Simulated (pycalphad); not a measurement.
An equivalent pycalphad script:

```python
from pycalphad import Database, equilibrium, calculate, variables as v
import numpy as np
db = Database('COST507.tdb')
comps = ['ZN', 'AL', 'VA']
phases = ['FCC_A1', 'HCP_ZN', 'LIQUID']
eq = equilibrium(db, comps, phases, {v.X('AL'): 0.002, v.T: np.arange(850, 299, -10), v.P: 101325, v.N: 1}, output=['HM', 'SM'])
```

All values are pycalphad results on the COST 507 light-alloy database (1999) (1 atm), not direct measurements. These are 1990s assessments: newer ones move some temperatures and phases. Phase fractions are per mole of atoms. Diffusion is slow at the low end, where real alloys seldom reach equilibrium.

Results at three of the temperatures:

```
T = 740.00 K, P = 101325 Pa, N = 1 mol of atoms
G = -37492 J/mol, H = 19628 J/mol, S = 77.19 J/(mol K)  (SER reference)
chemical potentials (J/mol): Zn -37457, Al -55006
phase             fraction      x(Zn)      x(Al)
LIQUID              1.0000     0.9980     0.0020
```

```
T = 580.00 K, P = 101325 Pa, N = 1 mol of atoms
G = -26883 J/mol, H = 7580 J/mol, S = 59.42 J/(mol K)  (SER reference)
chemical potentials (J/mol): Zn -26876, Al -30342
phase             fraction      x(Zn)      x(Al)
HCP_ZN              1.0000     0.9980     0.0020
```

```
T = 400.00 K, P = 101325 Pa, N = 1 mol of atoms
G = -17051 J/mol, H = 2680 J/mol, S = 49.33 J/(mol K)  (SER reference)
chemical potentials (J/mol): Zn -17061, Al -11788
phase             fraction      x(Zn)      x(Al)
HCP_ZN              1.0000     0.9980     0.0020
FCC_A1              0.0000     0.0257     0.9743
```

Changes of the phase set, refined by bisection:

```json
[
 {"T (°C)": "418.8", "phases above": "liquid", "phases below": "hcp (Zn) + liquid"},
 {"T (°C)": "417.2", "phases above": "hcp (Zn) + liquid", "phases below": "hcp (Zn)"},
 {"T (°C)": "127.4", "phases above": "hcp (Zn)", "phases below": "fcc + hcp (Zn)"}
]
```

FCC_A1 is fcc; HCP_ZN is hcp (Zn).
